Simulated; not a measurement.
A run for the program: R-CAM-B3LYP/def2-TZVPP on I2Te (SMILES I[Te]I). Elements past Kr take the def2 small-core potentials; no spin–orbit coupling.

Input for the program:
```yaml
crystal:
  periodic: [false, false, false]
  atoms:
    - {symbol: Te, position_ang: [0.00503686, 0.00499730, -1.14333725]}
    - {symbol: I, position_ang: [2.10530458, -0.00618296, 0.58088977]}
    - {symbol: I, position_ang: [-2.11034144, 0.00118565, 0.56234748]}
basis:
  gaussian:
    orbitals: def2-TZVPP
hamiltonian:
  xc: {name: CAM-B3LYP}
scf: {lower_state_search: off}
```

Output:

```
WARN dft: RAYON_NUM_THREADS=4 ignored (pool sized by the plan → 4); use --threads N
Functional definition: CAM-B3LYP
these checks for a lower state are left out or cut short: stability, starts, cluster_reference, orbital_swaps, neighbouring_geometries, increment
integrals: 0.10 GiB planned
1238 factors; their error is unknown
integrals: 0.13 GiB planned
243 factors; integrals over basis functions are off by at most 1.8e-4 eV
mean field: 0.88 GiB planned
mean field evaluation 1: about -23495.9915 eV, gradient 1.2e1 eV
mean field evaluation 2: about -23495.8899 eV, gradient 1.6e1 eV
mean field evaluation 4: about -23496.4278 eV, gradient 4.7e-1 eV
mean field evaluation 8: about -23496.9323 eV, gradient 8.7e-1 eV
mean field evaluation 16: about -23496.9329 eV, gradient 5.6e-5 eV
mean field -23496.93289202 eV, -863.4963569886 hartree, gradient 8.0e-6 eV, S^2 0.000000; 0 other end points of the search recorded, 0 dependent functions left out
reference -23496.93299509 eV, -863.4963607763 hartree; 37, 37 occupied and 113, 113 virtual orbitals, 1238 factors
Total energy: -23496.93299509 eV, -863.4963607763 hartree
Checks for a lower state left out: stability, starts, cluster_reference, orbital_swaps, neighbouring_geometries, increment
```

The run converged.

Cost: very roughly 4 core-seconds.
